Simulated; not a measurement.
# GaGeHPb (built on the sites of a database entry of CaGaGeH): from the cell to its phonons, part 2 of 3

Wanted: phonon frequencies of GaGeHPb (built on the sites of a database entry of CaGaGeH) and what follows from them.

DFT PBEsol, scalar-relativistic, plane waves, PAW.

So far. Step 4 (Tight relaxation): The largest force component left is 1.00 meV/Å and the pressure is 0.005 GPa, within the tolerances set. The cell now holds 18.33 Å³/atom. The relaxed cell has a = 4.197, c = 4.807 Å (conventional setting).

The structure was built from a prototype and need not be the compound's stable phase.

## (5) Linear response at the zone centre

The zone centre comes first: it holds the modes that light can see, as far as symmetry allows. No field response is asked, since the mesh shows no gap.

Contents of input.yaml:

```yaml
crystal:
  lattice:
    - [4.1969036158, 0.0, 0.0]
    - [-2.0984518079, 3.6346251485, 0.0]
    - [0.0, 0.0, 4.8065094935]
  atoms:
    - { symbol: Pb, position: [0.3333333333, 0.6666666667, 0.011971304] }
    - { symbol: Ga, position: [0.0, 0.0, 0.5638872226] }
    - { symbol: Ge, position: [0.6666666667, 0.3333333333, 0.419165665] }
    - { symbol: H, position: [0.0, 0.0, 0.9237758083] }
kpoints:
  mp_grid: { grid: [12, 12, 10] }
hamiltonian:
  xc: pbesol
scf:
  occupations: { method: methfessel_paxton, width: 0.2 }
output:
  eigenvalues: true
phonons:
  method: dfpt
```

The run is started by

```bash
dft run input.yaml --threads 8 --pin off --max-ram 14336MiB --backend cpu --events-out ev --progress --plain --runs-dir out
```

Numbers of over 12 decimals in the logs are rounded to 6 here.

Log:

```text
[...]
Crystal: 4 atoms, lattice volume = 73.319 Å³
Basis set: ecut = 420 eV, 1415 PW (Γ), exchange–correlation on 60×60×72 points (8 copies of the dense FFT grid, shifted against one another)
Bands: 26, of which v1, the nominal top of the filled ones, is band 21 counted from 1 (20 counted from 0)
Symmetry: 6 space group operations
k-points: 398 of 1440 (irreducible under 2 space group operations, time reversal used)
[...]
SCF iter   1: F=—  HF=-19766.578205 eV  |F-HF|=—  |Δ(HF+E_count)|=         —  Δρ=3.20e-3  dr2=8.46e-3  ethr=1.77e-3  ⟨swp⟩=5.9  Hψ=44138  notcnv=0
[...]
SCF iter  12: F=-19766.573225 eV  HF=-19766.573225 eV  |F-HF|=3.64e-12  |Δ(HF+E_count)|=  1.09e-11  S|Δr|=    0.00e0  Δρ=4.50e-8  dr2=2.11e-12  ethr=1.00e-12  ⟨swp⟩=7.8  Hψ=49496  notcnv=0
SCF 1 converged in 12 iterations: F = -19766.573225 eV  dr2 = 2.11e-12
[...]
DFPT response loops at Γ: preconditioner auto → Kerker (q_TF=auto, 2.486 Å⁻¹) (partly filled bands, converged f_vac=0.000); β = 1.00, the filter's whole step (`scf.mixing.beta` (0.50) is not read by the response loops under this deck's `scf.mixing.preconditioner`; to damp them name `kerker` or `kerker_dos`, under which they read `scf.mixing.beta`, and type it under 1.00, their step now; both keys bind the ground state too); Broyden in place of MSR1
SCF converged after 12 iterations
[...]
Free energy (F): -19766.573225 eV
[...]
Internal energy: -19766.577509 eV  (E = F + TS)
E sigma→0 (E₀):  -19766.574296 eV
Entropy (-TS):   0.004284 eV (1.071 meV/atom)
Fermi energy:    9.614955 eV
[...]
--- Band table (eV; the first three rows and the last of 398) ---
  k-point 0: bands = [... 17 lower, 4.8057, 8.9277, 9.4296, 9.4296, 10.6453, 10.6453, 10.6668, 14.9738, ... 1 higher]
  k-point 1: bands = [... 17 lower, 5.2579, 8.9979, 9.4358, 9.4358, 10.6745, 10.7229, 10.7229, 14.6951, ... 1 higher]
  k-point 2: bands = [... 17 lower, 6.0848, 9.2091, 9.4538, 9.4538, 10.6866, 10.9495, 10.9495, 14.1064, ... 1 higher]
  k-point 397: bands = [... 17 lower, 3.2040, 4.8494, 5.9091, 6.9963, 12.6060, 13.1937, 13.8394, 14.4830, ... 1 higher]
--- Phonons (Γ-DFPT): 8 representative perturbations + reference, on 398 of 1440 k-points (Σ response iterations 31) ---
  k mesh reduced under 2 symmetry operations, with k and −k counted as one. Each operation leaves every solved perturbation unchanged. A smaller set is not used because it would not reduce the number of displacements times k-points to solve
  ASR residual: 3.130e-5 → 0.000e0 eV/Å²; symmetrization residual: 1.128e-6 eV/Å²
  ASR residual per site (eV/Å²): 3.13e-5 6.74e-6 2.49e-6 2.86e-6
  Γ frequencies (cm⁻¹): -29.59 -29.59 0.00 0.00 0.00 79.40 134.63 208.23 208.23 469.35 469.35 1151.80
  non-analytic LO–TO correction: not included (Born effective charges unavailable; polar crystals: no LO–TO splitting at Γ)
```

Run time: 80 s. Hardware: 8 threads of AMD EPYC 7R13 (Zen 3), shared host; peak memory 2.9 GiB; 9.3 min of CPU time.

Numbers from this step:

- sum-rule residual before enforcement: 3.13e-5 eV/Å²
- point group: 3m
- highest optical mode at the zone centre (no LO-TO term): 1152 cm⁻¹
- lowest optical zone-centre mode: -29.59 cm⁻¹

Patterns of degenerate modes are one choice out of their space. Modes at Γ, with each element's share of the kinetic energy (negative means imaginary):

| mode | frequency (cm⁻¹) | symmetry | Pb % | Ga % | Ge % | H % |
| --- | --- | --- | --- | --- | --- | --- |
| 1 | -29.6 | E | 40 | 22 | 37 | 1 |
| 2 | -29.6 | E | 40 | 22 | 37 | 1 |
| 3 | 0.0 | acoustic | 59 | 20 | 21 | 0 |
| 4 | 0.0 | acoustic | 59 | 20 | 21 | 0 |
| 5 | 0.0 | acoustic | 59 | 20 | 21 | 0 |
| 6 | 79.4 | A1 | 40 | 18 | 42 | 0 |
| 7 | 134.6 | A1 | 1 | 61 | 37 | 0 |
| 8 | 208.2 | E | 0 | 58 | 40 | 1 |
| 9 | 208.2 | E | 0 | 58 | 40 | 1 |
| 10 | 469.4 | E | 0 | 0 | 2 | 98 |
| 11 | 469.4 | E | 0 | 0 | 2 | 98 |
| 12 | 1151.8 | A1 | 0 | 1 | 0 | 99 |

Displacements in mode 1 (-29.6 cm⁻¹), the largest set to 1:
```
Pb1  0.42  0.05  0.00
Ga2 -0.53 -0.06  0.00
Ge3 -0.67 -0.07  0.00
H4  -1.00 -0.11  0.00
```

Displacements in mode 8 (208.2 cm⁻¹), the largest set to 1:
```
Pb1 -0.04  0.00  0.00
Ga2  0.89 -0.02  0.00
Ge3 -0.72  0.02  0.00
H4  -1.00  0.02  0.00
```

Before it was imposed, the acoustic sum rule was missed by 3.1e-5 eV/Å². Small misses are needed for a sound result but don't prove that mesh and cutoff are converged. The lowest optical mode is imaginary, 29.6i cm⁻¹, so the energy falls along it.

## (6) The dispersion

Stability and thermal properties need the whole zone. Linear response on a 3×3×2 q mesh gives force constants as far as a supercell of that size would.

Edit input.yaml of step 5 so:

```diff
@@ -20 +20,9 @@
   method: dfpt
+  qmesh: [3, 3, 2]
+  temperatures: { t_max: 1000, t_step: 50 }
+  qpath:
+    path:
+      - [[0.0, 0.0, 0.0], [0.5, 0.0, 0.0], [0.33333333, 0.33333333, 0.0], [0.0, 0.0, 0.0], [0.0, 0.0, 0.5], [0.5, 0.0, 0.5], [0.33333333, 0.33333333, 0.5], [0.0, 0.0, 0.5]]
+      - [[0.5, 0.0, 0.5], [0.5, 0.0, 0.0]]
+      - [[0.33333333, 0.33333333, 0.5], [0.33333333, 0.33333333, 0.0]]
+    npoints: 10
```

Log:

```text
Warning: phonons: the dynamical matrix that this run interpolates holds no multipole term above the dipole-dipole one, and a site of this crystal is no centre of inversion, so its interpolated transverse optical and acoustic branches and sound speeds can stay off near Gamma, and the density of states and the thermodynamics with them. What a run solves at a wave vector of phonons.qpoints, Gamma apart, where the deck admits one, is free of this, and under fd what a larger phonons.supercell samples
[...]
Crystal: 4 atoms, lattice volume = 73.319 Å³
Basis set: ecut = 420 eV, 1415 PW (Γ), exchange–correlation on 60×60×72 points (8 copies of the dense FFT grid, shifted against one another)
Bands: 26, of which v1, the nominal top of the filled ones, is band 21 counted from 1 (20 counted from 0)
Symmetry: 6 space group operations
k-points: 162 of 1440 (time reversal used)
[...]
SCF iter   1: F=—  HF=-19766.578228 eV  |F-HF|=—  |Δ(HF+E_count)|=         —  Δρ=3.19e-3  dr2=8.45e-3  ethr=1.77e-3  ⟨swp⟩=5.9  Hψ=17921  notcnv=0
[...]
SCF iter  12: F=-19766.573225 eV  HF=-19766.573225 eV  |F-HF|=3.64e-12  |Δ(HF+E_count)|=  3.64e-12  S|Δr|=    0.00e0  Δρ=4.51e-8  dr2=2.12e-12  ethr=1.00e-12  ⟨swp⟩=7.9  Hψ=20215  notcnv=0
SCF 1 converged in 12 iterations: F = -19766.573225 eV  dr2 = 2.12e-12
[...]
SCF iter   4: F=-19766.573225 eV  HF=-19766.573225 eV  |F-HF|=1.46e-11  |Δ(HF+E_count)|=  5.09e-11  S|Δr|=    0.00e0  Δρ=1.39e-7  dr2=9.74e-12  ethr=1.00e-12  ⟨swp⟩=2.5  Hψ=12399  notcnv=0
SCF 2 converged in 4 iterations: F = -19766.573225 eV  dr2 = 9.74e-12
phonons: the bands overlap, so this run is a metal and interpolates without the dipole-dipole term. If the crystal is really an insulator or semiconductor, its LO-TO splitting is missing
NSCF: frozen V_eff on 162 k-points
[...]
DFPT response loops at q = (0, 0, 0) (fractional): preconditioner auto → Kerker (q_TF=auto, 2.486 Å⁻¹) (partly filled bands, converged f_vac=0.000); β = 1.00, the filter's whole step (`scf.mixing.beta` (0.50) is not read by the response loops under this deck's `scf.mixing.preconditioner`; to damp them name `kerker` or `kerker_dos`, under which they read `scf.mixing.beta`, and type it under 1.00, their step now; both keys bind the ground state too); Broyden in place of MSR1
[...]
SCF converged after 12 iterations
[...]
Free energy (F): -19766.573225 eV
[...]
Internal energy: -19766.577509 eV  (E = F + TS)
E sigma→0 (E₀):  -19766.574296 eV
Entropy (-TS):   0.004284 eV (1.071 meV/atom)
Fermi energy:    9.614955 eV
[...]
--- Band table (eV; the first three rows and the last of 162) ---
  k-point 0: bands = [... 17 lower, 4.8057, 8.9277, 9.4296, 9.4296, 10.6453, 10.6453, 10.6668, 14.9738, ... 1 higher]
  k-point 1: bands = [... 17 lower, 5.2579, 8.9979, 9.4358, 9.4358, 10.6745, 10.7229, 10.7229, 14.6951, ... 1 higher]
  k-point 2: bands = [... 17 lower, 6.0848, 9.2091, 9.4538, 9.4538, 10.6866, 10.9495, 10.9495, 14.1064, ... 1 higher]
  k-point 161: bands = [... 17 lower, 2.5754, 4.3471, 5.2325, 6.3340, 13.8096, 14.0440, 14.6769, 14.9842, ... 1 higher]
--- Phonons (Γ-DFPT): 8 representative perturbations + reference (Σ response iterations 30) ---
  ASR residual: 3.156e-5 → 0.000e0 eV/Å²; symmetrization residual: 1.536e-6 eV/Å²
  ASR residual per site (eV/Å²): 3.16e-5 5.27e-6 2.97e-7 1.68e-6
[...]
--- Phonons (arbitrary-q DFPT): 6 irreducible q on the 3×3×2 mesh ---
  q = [0.0000, 0.0000, 0.0000] (star 1, of the zone-centre solve; hermiticity 4.41e-7, symmetrization 2.02e-12): -29.59 -29.59 -0.00 -0.00 0.00 79.40 134.63 208.23 208.23 469.35 469.35 1151.80
  q = [0.0000, 0.0000, -0.5000] (star 1, 8 solved perturbations in 2240 linear systems a pass and spin channel, the states on 398 of 1440 k-point pairs; hermiticity 3.13e-7, symmetrization 4.01e-12): 26.19 26.19 66.87 70.24 70.24 94.77 139.99 214.71 214.71 527.56 527.56 1186.49
  q = [0.0000, 0.3333, 0.0000] (star 6, 12 solved perturbations on 780 of 1440 k-point pairs; hermiticity 5.35e-7, symmetrization 1.38e-13): 10.20 41.38 50.27 61.61 87.77 97.42 153.75 210.01 213.59 495.55 612.86 1135.81
[...]
sum rule: each row above includes the acoustic sum rule's correction from the zone centre's row sums; it moved no ω² by more than (0.67 cm⁻¹)²
  mesh force constants: q→R imaginary residual 2.22e-16; ASR residual 3.156e-5 → 0.000e0 eV/Å²; symmetrization residual 6.217e-15 eV/Å²
  interpolated dispersion: 93 rows × 12 modes
  density of states and harmonic sums: on the 18×18×14 q-mesh, interpolated from the force constants of a 3×3×2 supercell (no non-analytic term)
  largest difference from the sums on the solved wave vectors: F 5.78e-2 eV, S 7.70e-5 and C_V 1.92e-5 eV/K
  zero-point energy: 0.195274 eV/cell   skipped modes (ω ≤ 0): 39, of them read as no rigid motion or as one in doubt: 36 (5.379e-2 modes/cell left out, lowest -29.59 cm⁻¹)   left out of the sums: 4.54e-3 of the cell's modes: C_V's classical limit lies that fraction below 3 k_B per atom; for a crystal, a wire or a layer, F and S can be off by more, and a phonons.interpolated_qmesh denser along its periods is the remedy for the sampling
```

The job ended after 11 min (8 threads; peak memory 3.9 GiB; 84 min of CPU time).

Numbers from this step:

- sum-rule residual before enforcement: 3.16e-5 eV/Å²
- lowest frequency on the path: -29.59 cm⁻¹
- highest frequency on the path or at a solved wavevector: 1186 cm⁻¹
- lowest mode on the q mesh (acoustic modes at Γ apart): -29.59 cm⁻¹

Frequencies (cm⁻¹) solved at each irreducible wavevector; negative means imaginary. Frequencies by wavevector, by row:

| q in reciprocal lattice units | star | mode 1 | mode 2 | mode 3 | mode 4 | mode 10 | mode 11 | mode 12 |
| --- | --- | --- | --- | --- | --- | --- | --- | --- |
| 0 0 0 | 1 | -29.6 | -29.6 | 0 | 0 | 469.4 | 469.4 | 1152 |
| 0 0 -0.5 | 1 | 26.2 | 26.2 | 66.9 | 70.2 | 527.6 | 527.6 | 1186 |
| 0 0.3333 0 | 6 | 10.2 | 41.4 | 50.3 | 61.6 | 495.6 | 612.9 | 1136 |
| 0 0.3333 -0.5 | 6 | 20.7 | 24.2 | 37.3 | 71.6 | 495.6 | 602.5 | 1124 |
| 0.3333 0.3333 0 | 2 | 29.5 | 35.8 | 40.3 | 84.2 | 533.7 | 608.9 | 1105 |
| 0.3333 0.3333 -0.5 | 2 | 14.5 | 36.6 | 49.1 | 78.4 | 560.1 | 631.1 | 1125 |

Interpolated from a 3×3×2 q mesh. Phonon branches along the path, in cm⁻¹:

| point | branch 1 | branch 2 | branch 3 | branch 4 | branch 9 | branch 10 | branch 11 | branch 12 |
| --- | --- | --- | --- | --- | --- | --- | --- | --- |
| Γ | -30 | -30 | 0 | 0 | 208 | 469 | 469 | 1152 |
| halfway | 4 | 34 | 46 | 55 | 214 | 491 | 571 | 1144 |
| M | 3 | 48 | 53 | 64 | 214 | 496 | 649 | 1124 |
| halfway | 14 | 43 | 45 | 81 | 218 | 513 | 630 | 1115 |
| K | 30 | 36 | 40 | 84 | 221 | 534 | 609 | 1105 |
| halfway | 22 | 29 | 48 | 66 | 216 | 501 | 584 | 1139 |
| Γ | -30 | -30 | 0 | 0 | 208 | 469 | 469 | 1152 |
| halfway | 13 | 13 | 46 | 50 | 212 | 499 | 499 | 1169 |
| A | 26 | 26 | 67 | 70 | 215 | 528 | 528 | 1186 |
| halfway | 20 | 28 | 41 | 71 | 213 | 501 | 574 | 1140 |
| L | 20 | 22 | 38 | 72 | 213 | 496 | 634 | 1112 |
| halfway | 15 | 33 | 43 | 76 | 219 | 527 | 633 | 1119 |
| H | 14 | 37 | 49 | 78 | 223 | 560 | 631 | 1125 |
| halfway | 21 | 30 | 38 | 73 | 216 | 506 | 584 | 1133 |
| A | 26 | 26 | 67 | 70 | 215 | 528 | 528 | 1186 |
| jump to L | 20 | 22 | 38 | 72 | 213 | 496 | 634 | 1112 |
| halfway | 15 | 32 | 50 | 68 | 214 | 496 | 641 | 1118 |
| M | 3 | 48 | 53 | 64 | 214 | 496 | 649 | 1124 |
| jump to H | 14 | 37 | 49 | 78 | 223 | 560 | 631 | 1125 |
| halfway | 26 | 32 | 44 | 87 | 222 | 547 | 620 | 1115 |
| K | 30 | 36 | 40 | 84 | 221 | 534 | 609 | 1105 |

The phonon density of states has structure finer than the step of the table below, so its rows give means over 50 cm⁻¹, whole bins alone (the curve runs from -35 to 1185 cm⁻¹). Peaks (cm⁻¹: height): 45.0: 0.0851, 85.0: 0.102, 165.0: 0.0326, 215.0: 0.119, 505.0: 0.0322, 625.0: 0.0212, 1125.0: 0.0321.

Tetrahedra on a 18×18×14 mesh, mean over bins of 10 cm-1. Interpolated from a 3×3×2 q mesh. The phonon density of states by wavenumber; means over each step:

| wavenumber (cm⁻¹) | phonon density of states (1/cm⁻¹/cell) |
| --- | --- |
| 0 | 0.0219 |
| 50 | 0.0535 |
| 100 | 0.0445 |
| 150 | 0.0189 |
| 200 | 0.0401 |
| 250 | 0.00102 |
| 300 | 0 |
| 350 | 0 |
| 400 | 0 |
| 450 | 1.6e-4 |
| 500 | 0.0183 |
| 550 | 0.00640 |
| 600 | 0.00954 |
| 650 | 0.00558 |
| 700 | 0 |
| 750 | 0 |
| 800 | 0 |
| 850 | 0 |
| 900 | 0 |
| 950 | 0 |
| 1000 | 0 |
| 1050 | 0 |
| 1100 | 0.00871 |
| 1150 | 0.0111 |

The partial phonon density of states has structure finer than the step of the table below, so its rows give means over 50 cm⁻¹, whole bins alone (the curve runs from -39.6 to 1231 cm⁻¹). Peaks (cm⁻¹: height): Ga 88.3: 0.0282, 160.3: 0.0161, 216.2: 0.0299; Ge 88.3: 0.0374, 216.2: 0.0315; H 504.0: 0.0275, 623.9: 0.0171, 1119.5: 0.0247; Pb 32.4: 0.0574.

Phonopy on the run's constants, 15x15x11 mesh, Gaussian sigma 9.1 cm-1. Interpolated from a 3×3×2 q mesh. The partial phonon density of states by wavenumber; means over each step; values in 1/cm⁻¹/cell:

| wavenumber (cm⁻¹) | Ga | Ge | H | Pb |
| --- | --- | --- | --- | --- |
| 0 | 0.00194 | 0.00128 | 3.2e-5 | 0.0186 |
| 50 | 0.0109 | 0.0113 | 8.3e-5 | 0.0336 |
| 100 | 0.0153 | 0.0198 | 1.7e-4 | 0.00712 |
| 150 | 0.0116 | 0.00585 | 5.3e-5 | 2.6e-4 |
| 200 | 0.0179 | 0.0192 | 6.1e-5 | 1.4e-4 |
| 250 | 0.00218 | 0.00236 | 7.4e-6 | 7.4e-6 |
| 300 | 0 | 0 | 0 | 0 |
| 350 | 0 | 0 | 0 | 0 |
| 400 | 0 | 0 | 0 | 0 |
| 450 | 0 | 6.4e-6 | 4.7e-4 | 0 |
| 500 | 0 | 8.3e-5 | 0.0175 | 8.2e-6 |
| 550 | 0 | 2.6e-5 | 0.00683 | 4.6e-6 |
| 600 | 0 | 2.7e-5 | 0.00930 | 4.2e-6 |
| 650 | 0 | 1.6e-5 | 0.00571 | 3.8e-6 |
| 700 | 0 | 0 | 9.6e-7 | 0 |
| 750 | 0 | 0 | 0 | 0 |
| 800 | 0 | 0 | 0 | 0 |
| 850 | 0 | 0 | 0 | 0 |
| 900 | 0 | 0 | 0 | 0 |
| 950 | 0 | 0 | 0 | 0 |
| 1000 | 0 | 0 | 0 | 0 |
| 1050 | 0 | 0 | 3.5e-7 | 0 |
| 1100 | 9.2e-5 | 0 | 0.00835 | 0 |
| 1150 | 1.2e-4 | 0 | 0.0111 | 0 |
| 1200 | 3.4e-6 | 0 | 3.5e-4 | 0 |

Symmetry leaves 6 wavevectors to solve. The lowest mode among them, the acoustic zeros apart, lies at Γ and is imaginary, 29.6i cm⁻¹, so the energy falls along it.

## (7) Isotope substitution, element Ga, natural mass 69.723 amu

An isotope changes the mass and not the force constants, so no new electronic calculation is needed; the shifts show which modes move this element.

(Part 2 of 3 ends here.)

[Logs are printed without paths, hosts, clocks, repeated set-up lines and the standing remarks that a program may print on its own settings, such as how far it seeks lower states.]

[Hosts, paths, dates, database ids (printed as entryN), source tags and the programs' standing remarks are cut or masked in the printed files.]
